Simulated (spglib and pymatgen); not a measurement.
**Ag$_{3}$Sn$_{2}$(GeP$_{2}$)$_{3}$ structure problem**

Consider the following.

```
Ag3Sn2(GeP2)3
1.0
   -5.31322     5.31322     5.31322
    5.31322    -5.31322     5.31322
    5.31322     5.31322    -5.31322
Ag Sn Ge P
6 4 6 12
Direct
  0.19613   0.19613   0.00000
  0.80387   0.80387   0.00000
  0.00000   0.19613   0.19613
  0.00000   0.80387   0.80387
  0.19613   0.00000   0.19613
  0.80387   0.00000   0.80387
  0.41154   0.41154   0.41154
  0.58846   0.00000   0.00000
  0.00000   0.00000   0.58846
  0.00000   0.58846   0.00000
  0.25000   0.75000   0.50000
  0.75000   0.25000   0.50000
  0.50000   0.25000   0.75000
  0.50000   0.75000   0.25000
  0.75000   0.50000   0.25000
  0.25000   0.50000   0.75000
  0.50946   0.50946   0.74928
  0.49054   0.23982   0.00000
  0.76018   0.76018   0.25072
  0.23982   0.49054   0.00000
  0.74928   0.50946   0.50946
  0.00000   0.49054   0.23982
  0.25072   0.76018   0.76018
  0.00000   0.23982   0.49054
  0.50946   0.74928   0.50946
  0.23982   0.00000   0.49054
  0.76018   0.25072   0.76018
  0.49054   0.00000   0.23982
```

Reduce this cell to its standard setting and name the space group.

Cubic, point group -43m, Pearson symbol cI56; the primitive cell holds 28 atoms. Sites, in one of the equivalent choices of origin:

Space group I-43m (No. 217); a = 10.6264 Å, b = 10.6264 Å, c = 10.6264 Å, α = 90.00°, β = 90.00°, γ = 90.00°

```json
[
 {"atom": "Ag", "site": "12e", "symmetry": "2.mm", "x": "0.0000", "y": "0.0000", "z": "0.1961"},
 {"atom": "Sn", "site": "8c", "symmetry": ".3m", "x": "0.2058", "y": "0.2058", "z": "0.2058"},
 {"atom": "Ge", "site": "12d", "symmetry": "-4..", "x": "0.0000", "y": "0.2500", "z": "0.5000"},
 {"atom": "P", "site": "24g", "symmetry": "..m", "x": "0.1348", "y": "0.3746", "z": "0.3746"}
]
```

Coordinates from mp-17568 of the Materials Project (computed, not measured). Worked out with spglib and pymatgen to 0.01 Å.
